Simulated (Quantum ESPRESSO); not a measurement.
**A self-consistent single point of Ag (Fm-3m, 1 atom in the cell) with Quantum ESPRESSO**

Level of theory: PBE, SSSP 1.1.2 efficiency (PBE) pseudopotentials (plane waves; Quantum ESPRESSO).

Input:

```fortran
&CONTROL
    calculation = 'scf'
    prefix = 'pwscf'
    outdir = './tmp'
    pseudo_dir = './'
    verbosity = 'high'
    tprnfor = .true.
    tstress = .true.
/
&SYSTEM
    ibrav = 2
    A = 4.11045000
    nat = 1
    ntyp = 1
    ecutwfc = 60
    occupations = 'smearing'
    smearing = 'fermi-dirac'
    degauss = 0.0073499
/
&ELECTRONS
    conv_thr = 1.0d-9
/
ATOMIC_SPECIES
Ag   107.8682  Ag_ONCV_PBE-1.0.oncvpsp.upf
ATOMIC_POSITIONS {crystal}
Ag    0.00000000    0.00000000    0.00000000
K_POINTS {automatic}
14 14 14  0 0 0
```

Output, abridged:

```
     G-vector sticks info
     --------------------
     sticks:   dense  smooth     PW     G-vecs:    dense   smooth      PW
     Sum         499     499    163                 7391     7391    1363

     bravais-lattice index     =            2
     lattice parameter (alat)  =       7.7676  a.u.
     unit-cell volume          =     117.1668 (a.u.)^3
     number of atoms/cell      =            1
     number of atomic types    =            1
     number of electrons       =        19.00
     number of Kohn-Sham states=           14
     kinetic-energy cutoff     =      60.0000  Ry
     charge density cutoff     =     240.0000  Ry
     scf convergence threshold =      1.0E-09
     mixing beta               =       0.7000
     number of iterations used =            8  plain     mixing
     Exchange-correlation= PBE
                           (   1   4   3   4   0   0   0)

     crystal axes: (cart. coord. in units of alat)
               a(1) = (  -0.500000   0.000000   0.500000 )
               a(2) = (   0.000000   0.500000   0.500000 )
               a(3) = (  -0.500000   0.500000   0.000000 )

     reciprocal axes: (cart. coord. in units 2 pi/alat)
               b(1) = ( -1.000000 -1.000000  1.000000 )
               b(2) = (  1.000000  1.000000  1.000000 )
               b(3) = ( -1.000000  1.000000 -1.000000 )

     ./Ag_ONCV_PBE-1.0.oncvpsp.upf
     Pseudo is Norm-conserving, Zval = 19.0
     Using radial grid of 1398 points,  6 beta functions with:

     atomic species   valence    mass     pseudopotential
     Ag               19.00   107.86820     Ag( 1.00)

     48 Sym. Ops., with inversion, found

     point group O_h (m-3m)
     there are 10 classes
   Cartesian axes

     site n.     atom                  positions (alat units)
         1        Ag     tau(   1) = (   0.0000000   0.0000000   0.0000000  )

   Crystallographic axes

     site n.     atom                  positions (cryst. coord.)
         1        Ag     tau(   1) = (  0.0000000  0.0000000  0.0000000  )

     number of k points=   104  Fermi-Dirac smearing, width (Ry)=  0.0073
                       cart. coord. in units 2pi/alat
        k(    1) = (   0.0000000   0.0000000   0.0000000), wk =   0.0007289
        k(    2) = (  -0.0714286   0.0714286  -0.0714286), wk =   0.0058309
        k(    3) = (  -0.1428571   0.1428571  -0.1428571), wk =   0.0058309
   [... 101 lines left out ...]

     Dense  grid:     7391 G-vectors     FFT dimensions: (  27,  27,  27)

     Initial potential from superposition of free atoms

     starting charge      18.9997, renormalised to      19.0000

     Self-consistent Calculation

     iteration #  1     ecut=    60.00 Ry     beta= 0.70
     Davidson diagonalization with overlap

---- Real-time Memory Report at c_bands before calling an iterative solver
            59 MiB given to the printing process from OS
            32 MiB allocation reported by mallinfo(arena+hblkhd)
------------------
     ethr =  1.00E-02,  avg # of iterations =  3.7

     Threshold (ethr) on eigenvalues was too large:
     Diagonalizing with lowered threshold

     Davidson diagonalization with overlap

---- Real-time Memory Report at c_bands before calling an iterative solver
            61 MiB given to the printing process from OS
            32 MiB allocation reported by mallinfo(arena+hblkhd)
------------------
     ethr =  1.34E-04,  avg # of iterations =  1.6

     total energy              =    -287.32018518 Ry
     estimated scf accuracy    <       0.02509736 Ry

     iteration #  2     ecut=    60.00 Ry     beta= 0.70
     Davidson diagonalization with overlap

---- Real-time Memory Report at c_bands before calling an iterative solver
            63 MiB given to the printing process from OS
            35 MiB allocation reported by mallinfo(arena+hblkhd)
------------------
     ethr =  1.32E-04,  avg # of iterations =  2.0

     total energy              =    -287.32674743 Ry
     estimated scf accuracy    <       0.01199539 Ry

     iteration #  3     ecut=    60.00 Ry     beta= 0.70
     Davidson diagonalization with overlap

---- Real-time Memory Report at c_bands before calling an iterative solver
            63 MiB given to the printing process from OS
            35 MiB allocation reported by mallinfo(arena+hblkhd)
------------------
     ethr =  6.31E-05,  avg # of iterations =  2.0

     total energy              =    -287.32935243 Ry
     estimated scf accuracy    <       0.00006378 Ry

   [... 3 blocks of this kind left out ...]

     iteration #  7     ecut=    60.00 Ry     beta= 0.70
     Davidson diagonalization with overlap

---- Real-time Memory Report at c_bands before calling an iterative solver
            65 MiB given to the printing process from OS
            36 MiB allocation reported by mallinfo(arena+hblkhd)
------------------
     ethr =  6.55E-11,  avg # of iterations =  1.0

     total energy              =    -287.32937754 Ry
     estimated scf accuracy    <       0.00000001 Ry

     iteration #  8     ecut=    60.00 Ry     beta= 0.70
     Davidson diagonalization with overlap

---- Real-time Memory Report at c_bands before calling an iterative solver
            65 MiB given to the printing process from OS
            36 MiB allocation reported by mallinfo(arena+hblkhd)
------------------
     ethr =  6.55E-11,  avg # of iterations =  2.0

     End of self-consistent calculation

          k = 0.0000 0.0000 0.0000 (   941 PWs)   bands (ev):

   -74.4790 -37.8464 -37.8464 -37.8464   9.9476  12.8229  12.8229  12.8229
    13.8242  13.8242  33.8137  37.2137  37.2137  37.2137

     occupation numbers
     1.0000   1.0000   1.0000   1.0000   1.0000   1.0000   1.0000   1.0000
     1.0000   1.0000   0.0000   0.0000   0.0000   0.0000

          k =-0.0714 0.0714-0.0714 (   917 PWs)   bands (ev):

   -74.4782 -37.8539 -37.8475 -37.8475  10.1043  12.7885  12.8654  12.8654
    13.8086  13.8086  33.7910  35.9101  37.2448  37.2448

     occupation numbers
     1.0000   1.0000   1.0000   1.0000   1.0000   1.0000   1.0000   1.0000
     1.0000   1.0000   0.0000   0.0000   0.0000   0.0000

   [... 102 blocks of this kind left out ...]

     the Fermi energy is    17.5207 ev

!    total energy              =    -287.32937755 Ry
     estimated scf accuracy    <          4.6E-10 Ry
     smearing contrib. (-TS)   =      -0.00068544 Ry
     internal energy E=F+TS    =    -287.32869211 Ry

     The total energy is F=E-TS. E is the sum of the following terms:
     one-electron contribution =    -112.72869939 Ry
     hartree contribution      =      65.58933814 Ry
     xc contribution           =     -27.10807854 Ry
     ewald contribution        =    -213.08125232 Ry

     convergence has been achieved in   8 iterations

     Forces acting on atoms (cartesian axes, Ry/au):

     atom    1 type  1   force =     0.00000000    0.00000000    0.00000000

     Total force =     0.000000     Total SCF correction =     0.000000

          total   stress  (Ry/bohr**3)                   (kbar)     P=       25.55
   0.00017368   0.00000000   0.00000000           25.55        0.00        0.00
   0.00000000   0.00017368   0.00000000            0.00       25.55        0.00
   0.00000000   0.00000000   0.00017368            0.00        0.00       25.55

   JOB DONE.
```

The run converged in 8 iterations.

The starting cell has typed, rounded lattice constants, without a prior relaxation at this level. Its lattice was rescaled by up to half a per cent.
